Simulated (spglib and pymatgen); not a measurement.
**V4HC3 structure problem**

V4HC3: trigonal, a = 2.9257 Å, b = 2.9257 Å, c = 28.4437 Å, α = 90.00°, β = 90.00°, γ = 120.00°.

Compute d for (1 -1 1) and (213) and their interplanar angle.

d(1 -1 1) = 2.524 Å, d(213) = 0.953 Å, angle between normals 78.7°; both lie in the zone [-4 -1 3].

Give the spacings of the planes (-1 2 -1) and (302) and the angle between them.

d(-1 2 -1) = 1.461 Å, d(302) = 0.843 Å, angle between normals 90.2°; both lie in the zone [4 -1 -6].

Compute d for (2 -1 2) and (310) and their interplanar angle.

d(2 -1 2) = 1.455 Å, d(310) = 0.703 Å, angle between normals 44.2°; both lie in the zone [-2 6 5].

Coordinates from mp-1216447 of the Materials Project (computed, not measured). Worked out with spglib and pymatgen to 0.01 Å.
